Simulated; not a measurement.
Input (B3LYP-D3(BJ)/def2-TZVP):

Input for the program:
```yaml
crystal:
  periodic: [false, false, false]
  atoms:
    - {symbol: N, position_ang: [-0.00000000, -0.00000000, -1.84027993]}
    - {symbol: C, position_ang: [-0.00000000, -0.00000000, -0.68801003]}
    - {symbol: C, position_ang: [0.00000000, 0.00000000, 0.68801003]}
    - {symbol: N, position_ang: [0.00000000, 0.00000000, 1.84027993]}
basis:
  gaussian:
    orbitals: def2-TZVP
hamiltonian:
  xc: b3lyp
  dispersion: d3bj
phonons: {temperatures: {t_min: 298.15, t_max: 298.15, t_step: 100}}
```

Output:

```
Functional definition: B3LYP
integrals: 0.03 GiB planned
670 factors; their error is unknown
mean field: 0.35 GiB planned
mean field evaluation 1: about -5049.1589 eV, gradient 5.1e1 eV
mean field evaluation 2: about -5040.2093 eV, gradient 8.3e1 eV
mean field evaluation 4: about -5053.9193 eV, gradient 1.4e0 eV
mean field evaluation 8: about -5053.9371 eV, gradient 3.3e-1 eV
mean field evaluation 16: about -5053.9372 eV, gradient 2.0e-5 eV
mean field -5053.93721027 eV, -185.7287667958 hartree, gradient 1.9e-5 eV, S^2 0.000000; 0 other end points of the search recorded, 0 dependent functions left out
the calculation of the forces begins
reference -5053.93739751 eV, -185.7287736767 hartree; 13, 13 occupied and 111, 111 virtual orbitals, 670 factors
these checks for a lower state are left out or cut short: stability, starts, cluster_reference, orbital_swaps, neighbouring_geometries, increment
integrals: 0.03 GiB planned
670 factors; their error is unknown
mean field: 0.35 GiB planned
mean field -5053.93720522 eV, -185.7287666101 hartree, gradient 7.1e-7 eV, S^2 0.000000; 0 other end points of the search recorded, 0 dependent functions left out
the calculation of the forces begins
reference -5053.93739246 eV, -185.7287734910 hartree; 13, 13 occupied and 111, 111 virtual orbitals, 670 factors
these checks for a lower state are left out or cut short: stability, starts, cluster_reference, orbital_swaps, neighbouring_geometries, increment
integrals: 0.03 GiB planned
670 factors; their error is unknown
mean field: 0.35 GiB planned
mean field evaluation 32: about -5053.9372 eV, gradient 7.1e-7 eV
mean field -5053.93720522 eV, -185.7287666101 hartree, gradient 7.1e-7 eV, S^2 0.000000; 0 other end points of the search recorded, 0 dependent functions left out
the calculation of the forces begins
reference -5053.93739246 eV, -185.7287734910 hartree; 13, 13 occupied and 111, 111 virtual orbitals, 670 factors
these checks for a lower state are left out or cut short: stability, starts, cluster_reference, orbital_swaps, neighbouring_geometries, increment
integrals: 0.03 GiB planned
670 factors; their error is unknown
mean field: 0.35 GiB planned
mean field -5053.93720522 eV, -185.7287666101 hartree, gradient 7.1e-7 eV, S^2 0.000000; 0 other end points of the search recorded, 0 dependent functions left out
the calculation of the forces begins
reference -5053.93739246 eV, -185.7287734910 hartree; 13, 13 occupied and 111, 111 virtual orbitals, 670 factors
these checks for a lower state are left out or cut short: stability, starts, cluster_reference, orbital_swaps, neighbouring_geometries, increment
integrals: 0.03 GiB planned
670 factors; their error is unknown
mean field: 0.35 GiB planned
mean field -5053.93720522 eV, -185.7287666101 hartree, gradient 7.1e-7 eV, S^2 0.000000; 0 other end points of the search recorded, 0 dependent functions left out
the calculation of the forces begins
reference -5053.93739246 eV, -185.7287734910 hartree; 13, 13 occupied and 111, 111 virtual orbitals, 670 factors
these checks for a lower state are left out or cut short: stability, starts, cluster_reference, orbital_swaps, neighbouring_geometries, increment
integrals: 0.03 GiB planned
670 factors; their error is unknown
mean field: 0.35 GiB planned
mean field -5053.93679839 eV, -185.7287516593 hartree, gradient 2.7e-6 eV, S^2 0.000000; 0 other end points of the search recorded, 0 dependent functions left out
the calculation of the forces begins
reference -5053.93698558 eV, -185.7287585384 hartree; 13, 13 occupied and 111, 111 virtual orbitals, 670 factors
these checks for a lower state are left out or cut short: stability, starts, cluster_reference, orbital_swaps, neighbouring_geometries, increment
integrals: 0.03 GiB planned
670 factors; their error is unknown
mean field: 0.35 GiB planned
mean field evaluation 64: about -5053.9369 eV, gradient 7.2e-7 eV
mean field -5053.93687362 eV, -185.7287544239 hartree, gradient 7.2e-7 eV, S^2 0.000000; 0 other end points of the search recorded, 0 dependent functions left out
the calculation of the forces begins
reference -5053.93706090 eV, -185.7287613067 hartree; 13, 13 occupied and 111, 111 virtual orbitals, 670 factors
these checks for a lower state are left out or cut short: stability, starts, cluster_reference, orbital_swaps, neighbouring_geometries, increment
integrals: 0.03 GiB planned
670 factors; their error is unknown
mean field: 0.35 GiB planned
mean field -5053.93718883 eV, -185.7287660077 hartree, gradient 7.1e-7 eV, S^2 0.000000; 0 other end points of the search recorded, 0 dependent functions left out
the calculation of the forces begins
reference -5053.93737607 eV, -185.7287728887 hartree; 13, 13 occupied and 111, 111 virtual orbitals, 670 factors
these checks for a lower state are left out or cut short: stability, starts, cluster_reference, orbital_swaps, neighbouring_geometries, increment
integrals: 0.03 GiB planned
670 factors; their error is unknown
mean field: 0.35 GiB planned
mean field -5053.93718883 eV, -185.7287660077 hartree, gradient 7.1e-7 eV, S^2 0.000000; 0 other end points of the search recorded, 0 dependent functions left out
the calculation of the forces begins
reference -5053.93737607 eV, -185.7287728887 hartree; 13, 13 occupied and 111, 111 virtual orbitals, 670 factors
these checks for a lower state are left out or cut short: stability, starts, cluster_reference, orbital_swaps, neighbouring_geometries, increment
integrals: 0.03 GiB planned
670 factors; their error is unknown
mean field: 0.35 GiB planned
mean field -5053.93718883 eV, -185.7287660077 hartree, gradient 7.1e-7 eV, S^2 0.000000; 0 other end points of the search recorded, 0 dependent functions left out
the calculation of the forces begins
reference -5053.93737607 eV, -185.7287728887 hartree; 13, 13 occupied and 111, 111 virtual orbitals, 670 factors
these checks for a lower state are left out or cut short: stability, starts, cluster_reference, orbital_swaps, neighbouring_geometries, increment
integrals: 0.03 GiB planned
670 factors; their error is unknown
mean field: 0.35 GiB planned
mean field evaluation 96: about -5053.9372 eV, gradient 7.1e-7 eV
mean field -5053.93718883 eV, -185.7287660077 hartree, gradient 7.1e-7 eV, S^2 0.000000; 0 other end points of the search recorded, 0 dependent functions left out
the calculation of the forces begins
reference -5053.93737607 eV, -185.7287728887 hartree; 13, 13 occupied and 111, 111 virtual orbitals, 670 factors
these checks for a lower state are left out or cut short: stability, starts, cluster_reference, orbital_swaps, neighbouring_geometries, increment
integrals: 0.03 GiB planned
670 factors; their error is unknown
mean field: 0.35 GiB planned
mean field -5053.93670138 eV, -185.7287480942 hartree, gradient 7.2e-7 eV, S^2 0.000000; 0 other end points of the search recorded, 0 dependent functions left out
the calculation of the forces begins
reference -5053.93688864 eV, -185.7287549761 hartree; 13, 13 occupied and 111, 111 virtual orbitals, 670 factors
these checks for a lower state are left out or cut short: stability, starts, cluster_reference, orbital_swaps, neighbouring_geometries, increment
integrals: 0.03 GiB planned
670 factors; their error is unknown
mean field: 0.35 GiB planned
mean field -5053.93672648 eV, -185.7287490168 hartree, gradient 2.6e-6 eV, S^2 0.000000; 0 other end points of the search recorded, 0 dependent functions left out
the calculation of the forces begins
reference -5053.93691369 eV, -185.7287558967 hartree; 13, 13 occupied and 111, 111 virtual orbitals, 670 factors
Total energy: -5054.05007678 eV, -185.7329145636 hartree
Atom 0 at    -0.000000    -0.000000    -1.840280 Å, force    -0.000000     0.000000     0.000015 eV/Å
Atom 1 at    -0.000000    -0.000000    -0.688010 Å, force     0.000000    -0.000000    -0.000005 eV/Å
Atom 2 at     0.000000     0.000000     0.688010 Å, force     0.000000     0.000000     0.000005 eV/Å
Atom 3 at     0.000000     0.000000     1.840280 Å, force    -0.000000    -0.000000    -0.000015 eV/Å
Dipole moment:    -0.000000     0.000000     0.000000 e Å
Vibrations: 254.36 254.36 555.94 555.94 885.06 2268.54 2431.74 cm⁻¹, zero-point energy 0.446712 eV
```
